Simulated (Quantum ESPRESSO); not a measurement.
Be4SeS3, space group P-43m (No. 215):

```yaml
crystal:
  lattice:
    - [4.95189, 0.00000, 0.00000]
    - [0.00000, 4.95189, 0.00000]
    - [0.00000, 0.00000, 4.95189]
  atoms:
    - { symbol: Be, position: [0.99346, 0.99346, 0.99346] }
    - { symbol: Se, position: [0.25000, 0.25000, 0.25000] }
    - { symbol: Be, position: [0.99346, 0.50654, 0.50654] }
    - { symbol: S, position: [0.25000, 0.75000, 0.75000] }
    - { symbol: Be, position: [0.50654, 0.99346, 0.50654] }
    - { symbol: S, position: [0.75000, 0.25000, 0.75000] }
    - { symbol: Be, position: [0.50654, 0.50654, 0.99346] }
    - { symbol: S, position: [0.75000, 0.75000, 0.25000] }
```
The cell was made here from a computed Materials Project entry: one of 4 S replaced by Se, cell and atoms relaxed (PBE without dispersion, pw.x of a modified build of Quantum ESPRESSO, symmetry kept). The parent is BeS in F-43m; whether this form has been observed was not checked. The swapped cell is a model, not a known phase. Stability against distortions was not tested.

```
site  Wyckoff letter  site symmetry
----  --------------  -------------
Be                 e             3m
Se                 a           -43m
S                  c           -42m
```

Cores are frozen. Against all-electron runs on small test molecules, this scheme's |Vzz| missed by −3 % on S.

Q: Where does symmetry force the field gradient to vanish or to be axial, and what does PBE PAW (JTH datasets; density from pw.x of Quantum ESPRESSO, gradients reconstructed from it by a script) give?

A: 
```json
[
 {"site": "Be", "by symmetry": "axial, η = 0 (an axis of order 3 or more)", "Vzz (a.u.)": "under 0.02", "η_Q": "–"},
 {"site": "Se", "by symmetry": "vanishes (cubic site)", "Vzz (a.u.)": "0", "η_Q": "–"},
 {"site": "S", "by symmetry": "axial, η = 0 (an axis of order 3 or more)", "Vzz (a.u.)": "0.125", "η_Q": "0.00"}
]
```
